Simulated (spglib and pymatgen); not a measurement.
Space group Pnma (No. 62); a = 11.728 Å, b = 6.833 Å, c = 10.214 Å, α = 90.00°, β = 90.00°, γ = 90.00°

```json
[
 {"atom": "Rb", "site": "4c", "symmetry": ".m.", "x": "0.0843", "y": "0.7500", "z": "0.1542"},
 {"atom": "Ba", "site": "4c", "symmetry": ".m.", "x": "0.3510", "y": "0.2500", "z": "0.1056"},
 {"atom": "P", "site": "4c", "symmetry": ".m.", "x": "0.1841", "y": "0.2500", "z": "0.3926"},
 {"atom": "S", "site": "8d", "symmetry": "1", "x": "0.2841", "y": "0.0055", "z": "0.3846"},
 {"atom": "S", "site": "4c", "symmetry": ".m.", "x": "0.0815", "y": "0.2500", "z": "0.2286"},
 {"atom": "S", "site": "4c", "symmetry": ".m.", "x": "0.0902", "y": "0.2500", "z": "0.5637"}
]
```

The cell is strained by +2 % along [100]; perpendicular directions and fractional coordinates are kept.

**Question.** Which space group has the crystal after this change?

**Answer.** Orthorhombic, point group mmm (order 8, from 8), Pearson symbol oP28. Sites in one of the equivalent settings:

Space group Pnma (No. 62); a = 11.9622 Å, b = 6.8325 Å, c = 10.2143 Å, α = 90.00°, β = 90.00°, γ = 90.00°

```tsv
atom	site	symmetry	x	y	z
Rb	4c	.m.	0.0843	0.7500	0.1542
Ba	4c	.m.	0.3510	0.2500	0.1056
P	4c	.m.	0.1841	0.2500	0.3926
S	8d	1	0.2841	0.0055	0.3846
S	4c	.m.	0.0815	0.2500	0.2286
S	4c	.m.	0.0902	0.2500	0.5637
```

Coordinates from mp-1192550 of the Materials Project (computed, not measured). By spglib and pymatgen, symprec 0.01 Å.
